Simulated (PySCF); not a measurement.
Gas-phase reaction: 3 SnO2 + 2 NF3 = 3 SnF2 + 5 O + N2O

Computed with PySCF and rigid-rotor harmonic-oscillator thermochemistry at 1 bar. † marks an energy on the PBE0/def2-TZVP geometry and frequencies. MP2 and CCSD(T) freeze the core. Open shells (unrestricted): O (multiplicity 3, electronic degeneracy 9); the rest are closed-shell singlets. Spin-orbit splitting is ignored; it lowers the true energy and changes the entropy of O. B3LYP is the form with VWN-RPA correlation. Sn: scalar-relativistic def2 core potential, no spin-orbit coupling. SnO2: computed as isolated molecules; such fragments, hydroxides, amides, oligomers or adducts are transient or little studied in the gas. MP2 isn't extrapolated to the basis-set limit; its ΔH°(298 K) is -246.0 kJ in def2-SVP and 25.0 kJ in def2-TZVPP. CCSD(T) isn't extrapolated to the basis-set limit; its ΔH°(298 K) is -381.2 kJ in def2-SVP and -129.4 kJ in def2-TZVPP. The harmonic model lacks anharmonicity and excited electronic states, which grow with temperature; levels with a mode under 35 cm⁻¹ are left out. Warning, large T1 diagnostic: SnO2 (CCSD(T)/def2-TZVPP†).

```json
[
 {"level": "B3LYP/def2-TZVP†", "ΔE electronic, kJ": "-125", "ΔH°(298 K), kJ": "-146", "ΔS°(298 K), J/K": "587", "ΔG°(2500 K), kJ": "-1635"},
 {"level": "BLYP/def2-TZVP†", "ΔE electronic, kJ": "106", "ΔH°(298 K), kJ": "85", "ΔS°(298 K), J/K": "587", "ΔG°(2500 K), kJ": "-1403"},
 {"level": "CCSD(T)/def2-TZVPP†", "ΔE electronic, kJ": "-109", "ΔH°(298 K), kJ": "-129", "ΔS°(298 K), J/K": "587", "ΔG°(2500 K), kJ": "-1618"},
 {"level": "MP2/def2-SVP†", "ΔE electronic, kJ": "-225", "ΔH°(298 K), kJ": "-246", "ΔS°(298 K), J/K": "587", "ΔG°(2500 K), kJ": "-1735"},
 {"level": "MP2/def2-TZVPP†", "ΔE electronic, kJ": "46", "ΔH°(298 K), kJ": "25", "ΔS°(298 K), J/K": "587", "ΔG°(2500 K), kJ": "-1464"},
 {"level": "PBE0/def2-QZVP†", "ΔE electronic, kJ": "-94", "ΔH°(298 K), kJ": "-114", "ΔS°(298 K), J/K": "587", "ΔG°(2500 K), kJ": "-1603"},
 {"level": "PBE0/def2-SVP†", "ΔE electronic, kJ": "-199", "ΔH°(298 K), kJ": "-219", "ΔS°(298 K), J/K": "587", "ΔG°(2500 K), kJ": "-1708"},
 {"level": "LDA/def2-TZVP†", "ΔE electronic, kJ": "693", "ΔH°(298 K), kJ": "672", "ΔS°(298 K), J/K": "587", "ΔG°(2500 K), kJ": "-817"}
]
```
ΔH° is lowest at MP2/def2-SVP† and highest at LDA/def2-TZVP†. No reference value is set beside these.
